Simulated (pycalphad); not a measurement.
# Effect of Mg content in Al-Cu-Mg

Computed with pycalphad from the COST 507 light-alloy database (1999), at 1 atm. The data set is of 1999 and partly superseded. Phase fractions are per mole of atoms.

```csv
alloy,liquidus (°C),first solid,solidus (°C),phases at 227 °C
Al-6.66Cu-0.1646Mg (wt.%),642,fcc,545,"fcc 0.91, ALCU_THETA 0.09"
Al-6.661Cu-0.2513Mg (wt.%),641,fcc,543,"fcc 0.91, ALCU_THETA 0.09, SPHASE under 0.01"
Al-6.661Cu-0.338Mg (wt.%),641,fcc,542,"fcc 0.91, ALCU_THETA 0.08, SPHASE 0.01"
Al-6.664Cu-0.6762Mg (wt.%),639,fcc,536,"fcc 0.91, ALCU_THETA 0.07, SPHASE 0.02"
Al-6.669Cu-1.353Mg (wt.%),636,fcc,524,"fcc 0.90, SPHASE 0.05, ALCU_THETA 0.05"
```

Database names, with the compositions (at.%) that they take in these runs: ALCU_THETA: Al 67 Cu 32; SPHASE: Al 50 Cu 25 Mg 25.
